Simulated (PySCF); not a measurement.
Precursor series Zr OCH3-SH. Isolated molecules, 0 K electronic values unless said otherwise. One relaxed conformer stands for each flexible species; it need not be the lowest.

The charge on the central atom (Mulliken) from two functionals at the same geometries (PBE-D3(BJ)/def2-SVP), both in PySCF: PBE-D3(BJ)/def2-TZVP and TPSSh-D3(BJ)/def2-TZVP. 

```tsv
species	PBE-D3(BJ)/def2-TZVP (e)	TPSSh-D3(BJ)/def2-TZVP (e)
0 of 4 OCH3 replaced by SH ([Zr(OCH3)4])	1.51	1.77
1 of 4 OCH3 replaced by SH	1.39	1.61
3 of 4 OCH3 replaced by SH ([Zr(OCH3)(SH)3])	1.08	1.25
```

Over these rows, drawn at random from the members with no instability flagged (it was tested for open shells, ions and some series alone), PBE minus TPSSh-D3(BJ): mean -0.22 e, from -0.26 e to -0.17 e.
